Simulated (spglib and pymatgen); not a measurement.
# K(CoAs)2 structure problem

Space group I4/mmm (No. 139); a = 3.7399 Å, b = 3.7399 Å, c = 13.6398 Å, α = 90.00°, β = 90.00°, γ = 90.00°

```tsv
atom	site	symmetry	x	y	z
K	2a	4/mmm	0.0000	0.0000	0.0000
Co	4d	-4m2	0.0000	0.5000	0.2500
As	4e	4mm	0.0000	0.0000	0.3465
```

Q: Which lines does a powder of this crystal give with Cu Kα1 radiation (λ = 1.54056 Å)?

A: Simulated powder pattern, Cu Kα1, λ = 1.54056 Å (kinematic, ideal powder, no thermal factors, no anomalous dispersion; the 30 strongest lines at most, above 1 %, up to 2θ = 90°):

```csv
2θ (°),d (Å),I/Imax (%),hkl
12.97,6.820,100,(002)
24.66,3.607,10,(101)
26.11,3.410,2.6,(004)
30.93,2.888,96,(103)
33.87,2.645,5.2,(110)
36.41,2.466,21,(112)
43.26,2.090,42,(114)
48.65,1.870,36,(200)
50.57,1.803,12,(202)
52.94,1.728,5.7,(107)
53.08,1.724,49,(116)
53.72,1.705,4.4,(008)
55.29,1.660,2.6,(211)
58.78,1.570,29,(213)
65.03,1.433,1.1,(118)
66.51,1.405,6.3,(109)
68.77,1.364,3.5,(0 0 10)
71.26,1.322,11,(220)
72.80,1.298,3.9,(222)
74.74,1.269,4.2,(217)
75.38,1.260,5.9,(208)
79.69,1.202,5.8,(303)
81.76,1.177,1.4,(1 0 11)
82.76,1.165,2.8,(312)
85.32,1.137,1.9,(0 0 12)
86.61,1.123,6.2,(219)
87.16,1.117,10,(314)
88.69,1.102,6.9,(2 0 10)
```

Coordinates from mp-569408 of the Materials Project (computed, not measured). Worked out with spglib and pymatgen to 0.01 Å.
